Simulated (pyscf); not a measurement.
**Substitution at C: H₃C–NH–CH₃ (SMILES CNC) + H• (SMILES [H]) → CH₄ (SMILES C) + H₃C–NH• (SMILES C[NH])**

Gas phase, doublet surface, charge 0. Bonds broken: C1–N2. Bonds formed: C1–H11. Structures and frequencies: ωB97X-D3(BJ)/def2-SVP in PySCF.

Transition state (Å):

```xyz
11

C     -1.5408     1.1523     0.6102
N     -0.0751     0.6486    -0.2276
C     -0.2735    -0.6932    -0.7436
H     -2.1670     1.1444    -0.2892
H     -1.5789     0.2954     1.2991
H     -1.1291     2.1090     0.9503
H      0.5970     0.5889     0.5440
H     -1.0363    -0.6784    -1.5409
H      0.6661    -1.0506    -1.2005
H     -0.5881    -1.4525     0.0046
H     -2.7207     1.5189     1.3137
```

One imaginary mode, 1614i cm⁻¹; descent along it reached the two sides named.

| bond | change | reactant side (Å) | saddle | product side |
|---|---|---|---|---|
| C1–N2 | breaks | 1.449 | 1.762 | 3.5 |
| C1–H11 | forms | 3.7 | 1.422 | 1.100 |

Electronic energies relative to the separated reactants (kJ/mol):

| level | barrier | reaction energy | reverse barrier |
|---|---|---|---|
| ωB97X-D3(BJ)/def2-TZVP | 145.8 | -102.2 | 248.0 |
| PBE/def2-TZVP | 104.0 | -99.8 | 203.8 |
| r²SCAN/def2-TZVP | 102.3 | -119.1 | 221.4 |
| B3LYP-D3(BJ)/def2-TZVP | 115.8 | -117.7 | 233.5 |
| PBE0-D3(BJ)/def2-TZVP | 126.5 | -98.1 | 224.6 |
| M06-2X/def2-TZVP | 141.2 | -92.9 | 234.1 |
| ωB97M-D3(BJ)/def2-TZVP | 139.9 | -103.2 | 243.1 |
| HF/def2-TZVP | 208.1 | -134.6 | 342.7 |

With ωB97M-D3(BJ)/def2-TZVP energies and thermal terms (ideal gas, 1 atm, RRHO with modes under 100 cm⁻¹ raised to 100, one conformer, R ln 2 for chiral ones without a mode under 150 cm⁻¹), in kJ/mol:

```json
[
 {"T (K)": "298", "ΔH‡": "138.1", "ΔG‡": "165.3", "ΔH": "-99.2", "ΔG": "-112.6"},
 {"T (K)": "600", "ΔH‡": "136.5", "ΔG‡": "193.7", "ΔH": "-102.1", "ΔG": "-125.3"},
 {"T (K)": "900", "ΔH‡": "135.5", "ΔG‡": "222.6", "ΔH": "-106.5", "ΔG": "-136.1"},
 {"T (K)": "1200", "ΔH‡": "134.4", "ΔG‡": "251.7", "ΔH": "-111.2", "ΔG": "-145.2"}
]
```

The same reactants have a lower exit, to H₃C–N•–CH₃ + H₂ (barrier +29.8 kJ/mol at ωB97M-D3(BJ)/def2-TZVP, against +139.9 kJ/mol here). H₃C–NH–CH₃ lies 32.8 kJ/mol over its isomer H₃C–CH₂–NH₂ (electronic energy, ωB97M-D3(BJ)/def2-TZVP). H₃C–NH• lies 30.4 kJ/mol over its isomer •H₂C–NH₂ (electronic energy, ωB97M-D3(BJ)/def2-TZVP). One saddle was located; it need not be the lowest between these sides. The angle at the attacked C is 178°.
